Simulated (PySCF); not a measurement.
Gas-phase reaction: 2 N + H2 → 2 NH

Computed with PySCF and rigid-rotor harmonic-oscillator thermochemistry at 1 bar. 'Table' is the NASA 1993 thermochemical table (part measured, part estimated). † marks an energy on the PBE0/def2-TZVP geometry and frequencies; other levels use their own. MP2 and CCSD(T) freeze the core. 6-31G* has spherical d functions here. Open shells (unrestricted): N (multiplicity 4), NH (multiplicity 3); the rest are closed-shell singlets. B3LYP is the form with VWN-RPA correlation. MP2 isn't extrapolated to the basis-set limit; its ΔH°(298 K) is -170.3 kJ in def2-SVP and -198.6 kJ in def2-TZVPP. CCSD(T) isn't extrapolated to the basis-set limit; its ΔH°(298 K) is -174.2 kJ in def2-SVP and -202.8 kJ in def2-TZVPP. The harmonic model lacks anharmonicity and excited electronic states, which grow with temperature; levels with a mode under 35 cm⁻¹ are left out. The table's entry may be an old estimate for NH (not checked at source).

```tsv
level	ΔH°(298 K), kJ	minus table	ΔG°(1400 K), kJ
table	-231.3	-	-114.2
B3LYP/6-31G*	-237.8	-6.5	-121.0
BLYP/def2-TZVP†	-273.9	-42.6	-156.5
CCSD(T)/def2-SVP†	-174.2	57.1	-56.8
HF/6-31G*	-43.0	188.3	74.8
HF/def2-TZVP†	-62.9	168.4	54.5
MP2/def2-SVP†	-170.3	61.0	-52.9
PBE/def2-SVP	-282.3	-51.0	-165.3
r2SCAN/def2-TZVP†	-239.0	-7.7	-121.6
LDA/def2-TZVP†	-307.1	-75.8	-189.7
ωB97X-V/def2-TZVP†	-245.6	-14.3	-128.2
```
